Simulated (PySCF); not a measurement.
Gas-phase reaction: 2 CH₃SiH₂ + 2 C₃H₇ (n-propyl) → 2 ethylsilane + C₄H₈ (isobutene)

Computed with PySCF and rigid-rotor harmonic-oscillator thermochemistry at 1 bar. † marks an energy on the PBE0/def2-TZVP geometry and frequencies; other levels use their own. MP2 and CCSD(T) freeze the core. Open shells (unrestricted): CH₃SiH₂ (multiplicity 2), C₃H₇ (n-propyl) (multiplicity 2); the rest are closed-shell singlets. CH₃SiH₂: computed as isolated molecules; such fragments, hydroxides, amides, oligomers or adducts are transient or little studied in the gas. MP2 isn't extrapolated to the basis-set limit. CCSD(T) isn't extrapolated to the basis-set limit.

```tsv
level	ΔH°(298 K), kJ
BLYP/def2-TZVP†	-523
CCSD(T)/def2-SVP†	…
HF/def2-TZVP†	…
M06-2X/def2-TZVP†	…
MP2/def2-TZVPP†	-583
PBE/def2-TZVP†	…
PBE0/def2-TZVP	-521
LDA/def2-TZVP†	-618
ωB97M-V/def2-TZVP†	-581
```

Q: What belongs in the gaps?

A: 
- CCSD(T)/def2-SVP†, ΔH°(298 K), kJ: -557
- HF/def2-TZVP†, ΔH°(298 K), kJ: -378
- M06-2X/def2-TZVP†, ΔH°(298 K), kJ: -554
- PBE/def2-TZVP†, ΔH°(298 K), kJ: -528
